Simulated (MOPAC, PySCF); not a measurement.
CH$_{5}$B$_{3}$, SMILES `B=BBC`, neutral singlet in the gas phase. 

Cartesian coordinates (Å):
SMILES: B=BBC
```xyz
9

B      2.7149     0.3240     0.0170
B      1.2139     0.0302     0.0952
B     -0.3251    -0.3311     0.0822
C     -1.4695     0.0530     1.0810
H      3.8633     0.5508    -0.0397
H     -0.6294    -1.0133    -0.8644
H     -2.2626     0.5773     0.5392
H     -1.9375    -0.8583     1.4651
H     -1.1680     0.6674     1.9274
```
Charge 0, spin multiplicity 1.

All levels are single points at this geometry (CAM-B3LYP-D3(BJ)/def2-TZVP); Pople sets use spherical d functions. Orbital energies aren't observables, and empty levels follow the basis.

PM7 in MOPAC gives gap (eV) = 6.94.

Task: Estimate the gap (eV) from each of these levels: CAM-B3LYP-D3(BJ)/def2-TZVP in PySCF; PBE-D3(BJ)/def2-TZVP in PySCF; TPSSh-D3(BJ)/def2-TZVP in PySCF; B3LYP/3-21G in PySCF; B3LYP/6-311+G** in PySCF; B3LYP/6-31G* in PySCF; M06-2X/6-31G* in PySCF; PBE/6-31G* in PySCF; SVWN5/6-31G* in PySCF; HF/6-31G* in PySCF; HF/STO-3G in PySCF; AM1 in MOPAC.

Result: 
```
level                                gap (eV)
-----------------------------------  --------
CAM-B3LYP-D3(BJ)/def2-TZVP in PySCF      4.63
PBE-D3(BJ)/def2-TZVP in PySCF            0.30
TPSSh-D3(BJ)/def2-TZVP in PySCF          1.26
B3LYP/3-21G in PySCF                     1.85
B3LYP/6-311+G** in PySCF                 1.83
B3LYP/6-31G* in PySCF                    1.86
M06-2X/6-31G* in PySCF                   4.20
PBE/6-31G* in PySCF                      0.26
SVWN5/6-31G* in PySCF                    0.12
HF/6-31G* in PySCF                       8.18
HF/STO-3G in PySCF                       9.77
AM1 in MOPAC                             6.59
```
